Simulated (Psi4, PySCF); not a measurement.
The Psi4 input:
```
memory 2 GB

molecule {
-1 1
C     0.00053708   -0.29763305    0.73739135
N     0.02207973    0.89812000   -0.00210434
C    -0.01524667   -0.30069722   -0.73598944
H    -0.91663414   -0.64909318    1.27941084
H    -0.94380325   -0.65436763   -1.25676992
H     0.91065294   -0.69406156    1.25992935
H     0.88348383   -0.69933602   -1.27625141
}

set {
  basis 6-31g*
  freeze_core true
  mp2_type conv
  scf_type pk
  puream true
  d_convergence 1e-8
}

energy('ccsd(t)')
print_variables()
```

Q: Give the equivalent PySCF input.

A: This is not unique; one that fits is 
```python
from pyscf import gto, scf, cc

mol = gto.M(
    atom='''
C     0.00053708   -0.29763305    0.73739135
N     0.02207973    0.89812000   -0.00210434
C    -0.01524667   -0.30069722   -0.73598944
H    -0.91663414   -0.64909318    1.27941084
H    -0.94380325   -0.65436763   -1.25676992
H     0.91065294   -0.69406156    1.25992935
H     0.88348383   -0.69933602   -1.27625141
''',
    basis='6-31g*',
    charge=-1,
    verbose=4,
)

mf = scf.RHF(mol)
mf.kernel()

mycc = cc.CCSD(mf, frozen=3)
mycc.kernel()
et = mycc.ccsd_t()
print('E(CCSD(T)) = %.10f' % (mycc.e_tot + et))
```

Both were run: Psi4 gave -132.836459 Eh and PySCF -132.836459 Eh, 0.000 mEh apart.
